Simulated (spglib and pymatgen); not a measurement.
Space group P-6 (No. 174); a = 8.9502 Å, b = 8.9502 Å, c = 3.6449 Å, α = 90.00°, β = 90.00°, γ = 120.00°

```
atom  site  symmetry       x       y       z
----  ----  --------  ------  ------  ------
Tm      1a      -6..  0.0000  0.0000  0.0000
Tm      1f      -6..  0.6667  0.3333  0.5000
Ni      3k       m..  0.2712  0.0390  0.5000
Ni      3k       m..  0.0582  0.5442  0.5000
Ni      3j       m..  0.3837  0.2852  0.0000
Ni      3j       m..  0.2115  0.4510  0.0000
P       1d      -6..  0.3333  0.6667  0.5000
P       3k       m..  0.2200  0.2581  0.5000
P       3j       m..  0.4448  0.0726  0.0000
```

Generate every atomic position in the conventional cell.

21 atoms, in fractional coordinates:

| atom | x | y | z |
|---|---|---|---|
| Tm | 0.0000 | 0.0000 | 0.0000 |
| Tm | 0.6667 | 0.3333 | 0.5000 |
| Ni | 0.2712 | 0.0390 | 0.5000 |
| Ni | 0.7678 | 0.7288 | 0.5000 |
| Ni | 0.9610 | 0.2322 | 0.5000 |
| Ni | 0.0582 | 0.5442 | 0.5000 |
| Ni | 0.4558 | 0.5140 | 0.5000 |
| Ni | 0.4860 | 0.9418 | 0.5000 |
| Ni | 0.3837 | 0.2852 | 0.0000 |
| Ni | 0.7148 | 0.0985 | 0.0000 |
| Ni | 0.9015 | 0.6163 | 0.0000 |
| Ni | 0.2115 | 0.4510 | 0.0000 |
| Ni | 0.2395 | 0.7885 | 0.0000 |
| Ni | 0.5490 | 0.7605 | 0.0000 |
| P | 0.3333 | 0.6667 | 0.5000 |
| P | 0.0381 | 0.7800 | 0.5000 |
| P | 0.2200 | 0.2581 | 0.5000 |
| P | 0.7419 | 0.9619 | 0.5000 |
| P | 0.4448 | 0.0726 | 0.0000 |
| P | 0.6278 | 0.5552 | 0.0000 |
| P | 0.9274 | 0.3722 | 0.0000 |

Coordinates from mp-541971 of the Materials Project (computed, not measured). Worked out with spglib and pymatgen to 0.01 Å.
